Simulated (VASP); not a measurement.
# LaBiS2O: what each functional gives for the gap, part 2 of 3

How does the band gap of LaBiS2O depend on the functional? The starting structure is a cell with measured lattice constants from the literature and the atomic positions of a computed structure of the Materials Project. The atoms were first relaxed with LDA in that cell, in a run that isn't shown, and the relaxed structure is the one below. Meshes and data sets differ where the inputs say so.

VASP 6.6.1.

Results so far: LDA 0.827 eV; PBE 0.926 eV.

## 4. Bands with r2SCAN

Level of this step: r2SCAN; plane waves and PAW (Bi_d, La, S, O) (VASP).

r2SCAN adds the kinetic-energy density, costs more than a GGA and is run with LASPH.

INCAR

```
SYSTEM = LaBiS2O
PREC = Accurate
ENCUT = 460
EDIFF = 1E-06
NELM = 100
ISMEAR = 0
SIGMA = 0.03
LREAL = .FALSE.
ALGO = Normal
METAGGA = R2SCAN
LASPH = .TRUE.
NBANDS = 68
LORBIT = 11
LWAVE = .FALSE.
LCHARG = .FALSE.
KPAR = 8
NCORE = 2
```

POSCAR

```
LaBiS2O
1.0
    4.0646000000      0.0000000000      0.0000000000
    0.0000000000      4.0646000000      0.0000000000
    0.0000000000      0.0000000000     13.8614000000
Bi La S O
2 2 4 2
Direct
    0.5000000000      0.0000000000      0.1314327886
    0.0000000000      0.5000000000      0.8685672114
    0.0000000000      0.5000000000      0.4126418739
    0.5000000000      0.0000000000      0.5873581261
    0.5000000000      0.0000000000      0.3115565074
    0.0000000000      0.5000000000      0.6884434926
    0.0000000000      0.5000000000      0.1096935560
    0.5000000000      0.0000000000      0.8903064440
    0.5000000000      0.5000000000      0.5000000000
    0.0000000000      0.0000000000      0.5000000000
```

KPOINTS

```
Automatic mesh
0
Gamma
6 6 2
0 0 0
```

KPOINTS_OPT

```
Line mode
8
Line-mode
Reciprocal
  0.00000000   0.00000000   0.00000000 GAMMA
  0.00000000   0.50000000   0.00000000 X

  0.00000000   0.50000000   0.00000000 X
  0.50000000   0.50000000   0.00000000 M

  0.50000000   0.50000000   0.00000000 M
  0.00000000   0.00000000   0.00000000 GAMMA

  0.00000000   0.00000000   0.00000000 GAMMA
  0.00000000   0.00000000   0.50000000 Z

  0.00000000   0.00000000   0.50000000 Z
  0.00000000   0.50000000   0.50000000 R

  0.00000000   0.50000000   0.50000000 R
  0.50000000   0.50000000   0.50000000 A

  0.50000000   0.50000000   0.50000000 A
  0.00000000   0.00000000   0.50000000 Z

  0.00000000   0.50000000   0.00000000 X
  0.00000000   0.50000000   0.50000000 R

  0.50000000   0.50000000   0.00000000 M
  0.50000000   0.50000000   0.50000000 A
```

The projector-augmented-wave data sets are Bi_d, La, S and O (PBE family, release 64).

Run with:

```console
$ mpirun -np 16 vasp_std
```

Log:

```text
[banner, memory and clock lines left out]
running   16 mpi-ranks, on    1 nodes
[...]
|                                                                             |
|               ----> ADVICE to this user running VASP <----                  |
|                                                                             |
|     You enforced a specific xc type in the INCAR file but a different       |
|     [... a line on the potential file left out ...]
|     I HOPE YOU KNOW WHAT YOU ARE DOING!                                     |
|                                                                             |

 LDA part: xc-table for (None), standard interpolation
 POSCAR, INCAR and KPOINTS ok, starting setup
[...]
entering main loop
       N       E                     dE             d eps       ncg     rms          rms(c)
DAV:   1     0.893469004570E+03    0.89347E+03   -0.33624E+04  2904   0.160E+03
DAV:   2     0.502819534278E+01   -0.88844E+03   -0.77694E+03  2824   0.406E+02
[...]
DAV:  20    -0.240072932789E+03    0.47998E-05   -0.82383E-06  3544   0.974E-03    0.377E-02
DAV:  21    -0.240072933493E+03   -0.70446E-06   -0.30742E-07  1648   0.398E-03
   1 F= -.24007293E+03 E0= -.24007293E+03  d E =-.784454E-11
 Start KPOINTS_OPT (optional k-point list driver)
k-point batch [1-20\72]
       N       E                     dE             ncg
DAV:   1     0.108640800443E+05   -0.26298E+05     2972
DAV:   2    -0.696906288965E+04   -0.17833E+05     2896
DAV:   3    -0.114421278876E+05   -0.44731E+04     3276
DAV:   4    -0.119384853418E+05   -0.49636E+03     4224
[...]
DAV:  10    -0.119688562607E+05   -0.35300E-04     4432
DAV:  11    -0.119688562627E+05   -0.19321E-05     3136
DAV:  12    -0.119688562629E+05   -0.23763E-06     2560
[...]
k-point batch [61-72\72]
       N       E                     dE             ncg
DAV:   1     0.167890003997E+05   -0.24602E+05     1764
DAV:   2     0.613568840273E+04   -0.10653E+05     1712
DAV:   3     0.346956310337E+04   -0.26661E+04     2020
DAV:   4     0.318722577845E+04   -0.28234E+03     2504
[...]
DAV:   9     0.317091468747E+04   -0.22158E-03     2984
DAV:  10     0.317091467315E+04   -0.14323E-04     2544
DAV:  11     0.317091467244E+04   -0.70280E-06     1840
```

Run time: 6.3 min. Hardware: 16 MPI ranks of Intel Xeon Platinum 8488C (Sapphire Rapids), shared host; peak memory 6.6 GiB.

Parts of OUTCAR (step 4):

```text
  Total       -0.3143070     -0.3143070      1.6762679      0.0000000      0.0000000      0.0000000
  in kB       -2.1989830     -2.1989830     11.7276577      0.0000000      0.0000000      0.0000000
  external PRESSURE =       2.4432306 kB  Pullay stress =       0.0000000 kB

 POSITION                                       TOTAL-FORCE (eV/Angst)
 -----------------------------------------------------------------------------------
      2.03230      0.00000      1.82184        -0.000000     -0.000000      0.074277
      0.00000      2.03230     12.03956         0.000000     -0.000000     -0.074277
      0.00000      2.03230      5.71979        -0.000000     -0.000000     -0.387218
      2.03230      0.00000      8.14161         0.000000     -0.000000      0.387218
      2.03230      0.00000      4.31861         0.000000     -0.000000     -0.207249
      0.00000      2.03230      9.54279         0.000000     -0.000000      0.207249
      0.00000      2.03230      1.52051         0.000000     -0.000000      0.055084
      2.03230      0.00000     12.34089        -0.000000     -0.000000     -0.055084
      2.03230      2.03230      6.93070        -0.000000      0.000000      0.000000
      0.00000      0.00000      6.93070        -0.000000     -0.000000      0.000000
 -----------------------------------------------------------------------------------
    total drift:                                0.000000     -0.000000      0.000000

  FREE ENERGIE OF THE ION-ELECTRON SYSTEM (eV)
  ---------------------------------------------------
  free  energy   TOTEN  =      -240.0729334933 eV

  energy  without entropy=     -240.0729334933  energy(sigma->0) =     -240.07293349

[... 2 parts as in an earlier step ...]

[... 1 further part left out ...]
[key lines of the parts left out:]
E-fermi :   5.2157
```

r2SCAN gives a direct gap of 1.139 eV. The least gap is +0.312 eV from that of LDA.

## 5. Bands with TB-mBJ

TB-mBJ is a local potential fitted to gaps: it costs far less than a hybrid but gives no energy. Its energies, forces and stress mean nothing.

INCAR, as its differences from that of step 4:

```diff
@@ -4,3 +4,3 @@
 EDIFF = 1E-06
-NELM = 100
+NELM = 150
 ISMEAR = 0
@@ -9,3 +9,3 @@
 ALGO = Normal
-METAGGA = R2SCAN
+METAGGA = MBJ
 LASPH = .TRUE.
```

POSCAR is that of step 4.

KPOINTS is that of step 4.

KPOINTS_OPT is that of step 4.

Run with:

```console
$ mpirun -np 16 vasp_std
```

Log:

```text
[banner, memory and clock lines left out]
running   16 mpi-ranks, on    1 nodes
[...]
[... a notice as in an earlier step ...]

 LDA part: xc-table for (None), standard interpolation
 POSCAR, INCAR and KPOINTS ok, starting setup
[...]
entering main loop
       N       E                     dE             d eps       ncg     rms          rms(c)
DAV:   1     0.432578322509E+04    0.43258E+04   -0.33674E+04  3028   0.168E+03
DAV:   2     0.351853101833E+04   -0.80725E+03   -0.72536E+03  2824   0.439E+02
DAV:   3     0.330541229469E+04   -0.21312E+03   -0.20041E+03  3028   0.202E+02
DAV:   4     0.327900614409E+04   -0.26406E+02   -0.25469E+02  3616   0.690E+01
[...]
DAV:  41     0.305373802765E+04   -0.80901E+02   -0.15597E+03  4920   0.174E+02    0.201E+02
DAV:  42     0.315893184081E+04    0.10519E+03   -0.49283E+03  4716   0.174E+02    0.136E+02
DAV:  43     0.235175258395E+04   -0.80718E+03   -0.10874E+04  5064   0.149E+02    0.379E+02
|                                                                             |
|     EEEEEEE  RRRRRR   RRRRRR   OOOOOOO  RRRRRR      ###     ###     ###     |
|     E        R     R  R     R  O     O  R     R     ###     ###     ###     |
|     E        R     R  R     R  O     O  R     R     ###     ###     ###     |
|     EEEEE    RRRRRR   RRRRRR   O     O  RRRRRR       #       #       #      |
|     E        R   R    R   R    O     O  R   R                               |
|     E        R    R   R    R   O     O  R    R      ###     ###     ###     |
|     EEEEEEE  R     R  R     R  OOOOOOO  R     R     ###     ###     ###     |
|                                                                             |
|     EDDAV: Call to ZHEGV failed. Returncode = 7 1 8                         |
|                                                                             |
|       ---->  I REFUSE TO CONTINUE WITH THIS SICK JOB ... BYE!!! <----       |
|                                                                             |

1
1
1
1
1
1
1
1
1
1
1
1
1
1
1
1
```

The job ended after 4.5 min (16 MPI ranks).

VASP stopped with this message: “EDDAV: Call to ZHEGV failed”.

## 6. Bands with LDA + spin-orbit coupling

Spin-orbit coupling is switched on in this step. This run uses a 4×4×2 mesh.

INCAR

```
SYSTEM = LaBiS2O
PREC = Accurate
ENCUT = 460
EDIFF = 1E-06
NELM = 100
ISMEAR = 0
SIGMA = 0.03
LREAL = .FALSE.
ALGO = Normal
GGA = CA
LNONCOLLINEAR = .TRUE.
MAGMOM = 0 0 0 0 0 0 0 0 0 0 0 0 0 0 0 0 0 0 0 0 0 0 0 0 0 0 0 0 0 0
NBANDS = 108
GGA_COMPAT = .FALSE.
LASPH = .TRUE.
LSORBIT = .TRUE.
LMAXMIX = 6
LORBIT = 11
LWAVE = .FALSE.
LCHARG = .FALSE.
KPAR = 4
NCORE = 4
```

POSCAR is that of step 5.

KPOINTS

```
Automatic mesh
0
Gamma
4 4 2
0 0 0
```

KPOINTS_OPT is that of step 5.

The projector-augmented-wave data sets are Bi_d, La, S and O (LDA family, release 64).

Run with:

```console
$ mpirun -np 16 vasp_ncl
```

Log:

```text
[banner, memory and clock lines left out]
running   16 mpi-ranks, on    1 nodes
[...]
LDA part: xc-table for (Slater(with rela. corr.)+CA(PZ))
 , standard interpolation
 POSCAR, INCAR and KPOINTS ok, starting setup
[...]
entering main loop
       N       E                     dE             d eps       ncg     rms          rms(c)
DAV:   1     0.114688433050E+04    0.11469E+04   -0.33066E+04  2676   0.201E+03
DAV:   2     0.305151198078E+03   -0.84173E+03   -0.78097E+03  2664   0.526E+02
DAV:   3     0.109582287140E+02   -0.29419E+03   -0.27766E+03  3216   0.280E+02
DAV:   4    -0.647349445118E+02   -0.75693E+02   -0.70238E+02  4108   0.126E+02
[...]
DAV:  16    -0.702069767203E+02    0.11890E-04   -0.10914E-04  4608   0.674E-02    0.922E-03
DAV:  17    -0.702069791324E+02   -0.24121E-05   -0.34620E-05  4160   0.319E-02    0.541E-03
DAV:  18    -0.702069787447E+02    0.38777E-06   -0.42606E-06  3576   0.160E-02
   1 F= -.70206979E+02 E0= -.70206979E+02  d E =-.662892E-15  mag=    -0.0000     0.0000     0.0000
 Start KPOINTS_OPT (optional k-point list driver)
k-point batch [1-12\72]
       N       E                     dE             ncg
DAV:   1     0.776757371262E+04   -0.78474E+04     2668
DAV:   2    -0.241390034682E+04   -0.10181E+05     2768
DAV:   3    -0.565536766796E+04   -0.32415E+04     3196
DAV:   4    -0.650986152524E+04   -0.85449E+03     4256
[...]
DAV:  16    -0.665604588843E+04   -0.10145E-04     2488
DAV:  17    -0.665604589130E+04   -0.28651E-05     2296
DAV:  18    -0.665604589216E+04   -0.85854E-06     2152
[...]
k-point batch [61-72\72]
       N       E                     dE             ncg
DAV:   1     0.748594413433E+04   -0.23117E+05     2668
DAV:   2    -0.257880337301E+04   -0.10065E+05     2776
DAV:   3    -0.579451692190E+04   -0.32157E+04     3208
DAV:   4    -0.664474674972E+04   -0.85023E+03     4112
[...]
DAV:  16    -0.677500621449E+04   -0.49712E-05     2272
DAV:  17    -0.677500621579E+04   -0.12983E-05     2208
DAV:  18    -0.677500621614E+04   -0.35204E-06     2136
```

The job ended after 13 min (16 MPI ranks; peak memory 7.2 GiB).

OUTCAR, selected parts (step 6):

```text
  Total       -6.2729330     -6.2729330     -3.4114766      0.0000000      0.0000000     -0.0000000
  in kB      -43.8872643    -43.8872643    -23.8676830      0.0000000      0.0000000     -0.0000000
  external PRESSURE =     -37.2140705 kB  Pullay stress =       0.0000000 kB

 POSITION                                       TOTAL-FORCE (eV/Angst)
 -----------------------------------------------------------------------------------
      2.03230      0.00000      1.82184         0.000000      0.000000     -0.065797
      0.00000      2.03230     12.03956        -0.000000      0.000000      0.065797
      0.00000      2.03230      5.71979         0.000000      0.000000     -0.061357
      2.03230      0.00000      8.14161        -0.000000     -0.000000      0.061357
      2.03230      0.00000      4.31861         0.000000      0.000000      0.092553
      0.00000      2.03230      9.54279         0.000000     -0.000000     -0.092553
      0.00000      2.03230      1.52051         0.000000     -0.000000     -0.003209
      2.03230      0.00000     12.34089         0.000000      0.000000      0.003209
      2.03230      2.03230      6.93070         0.000000     -0.000000      0.000000
      0.00000      0.00000      6.93070        -0.000000      0.000000      0.000000
 -----------------------------------------------------------------------------------
    total drift:                                0.000000     -0.000000      0.000000

  FREE ENERGIE OF THE ION-ELECTRON SYSTEM (eV)
  ---------------------------------------------------
  free  energy   TOTEN  =       -70.2069787447 eV

  energy  without entropy=      -70.2069787447  energy(sigma->0) =      -70.20697874

 magnetization (x)
# of ion       s       p       d       f       tot
--------------------------------------------------
    1        0.000   0.000   0.000   0.000   0.000
    2       -0.000   0.000   0.000   0.000   0.000
    3        0.000   0.000   0.000   0.000   0.000
    4        0.000  -0.000   0.000   0.000  -0.000
    5        0.000   0.000   0.000   0.000   0.000
    6        0.000  -0.000   0.000   0.000  -0.000
    7        0.000   0.000   0.000   0.000   0.000
    8        0.000   0.000   0.000   0.000   0.000
    9        0.000   0.000   0.000   0.000   0.000
   10        0.000   0.000   0.000   0.000   0.000
--------------------------------------------------
tot         -0.000   0.000   0.000   0.000   0.000

 magnetization (y)
# of ion       s       p       d       f       tot
--------------------------------------------------
    1        0.000  -0.000   0.000   0.000  -0.000
    2        0.000  -0.000   0.000   0.000  -0.000
    3        0.000   0.000   0.000   0.000   0.000
    4        0.000   0.000   0.000   0.000   0.000
    5        0.000   0.000   0.000   0.000   0.000
    6        0.000   0.000   0.000   0.000   0.000
    7       -0.000  -0.000   0.000   0.000  -0.000
    8        0.000   0.000   0.000   0.000   0.000
    9       -0.000   0.000   0.000   0.000  -0.000
   10       -0.000   0.000   0.000   0.000  -0.000
--------------------------------------------------
tot         -0.000  -0.000   0.000   0.000  -0.000

 magnetization (z)
# of ion       s       p       d       f       tot
--------------------------------------------------
    1       -0.000   0.000  -0.000   0.000  -0.000
    2        0.000   0.000  -0.000   0.000  -0.000
    3       -0.000   0.000   0.000   0.000  -0.000
    4       -0.000   0.000   0.000  -0.000  -0.000
    5        0.000  -0.000   0.000   0.000  -0.000
    6        0.000  -0.000   0.000   0.000  -0.000
    7       -0.000   0.000   0.000   0.000  -0.000
    8       -0.000   0.000   0.000   0.000  -0.000
    9        0.000   0.000   0.000   0.000   0.000
   10        0.000   0.000   0.000   0.000   0.000
--------------------------------------------------
tot          0.000   0.000  -0.000   0.000   0.000

[... 1 part as in an earlier step ...]

[... 2 further parts left out ...]
[key lines of the parts left out:]
E-fermi :   5.1831
```

LDA + spin-orbit coupling gives a least gap of 0.526 eV, and a least direct gap of 0.540 eV. The least gap is -0.301 eV from that of LDA, on another mesh, which alone can move a gap by some hundredths of an eV.

(Part 2 of 3 ends here.)

[Lines on the potential files, build, host, timing and source positions are cut from VASP's logs without a mark.]

[Logs are printed without paths, hosts, clocks, repeated set-up lines and the standing remarks that a program may print on its own settings, such as how far it seeks lower states.]

[Hosts, paths, dates, database ids (printed as entryN), source tags and the programs' standing remarks are cut or masked in the printed files.]
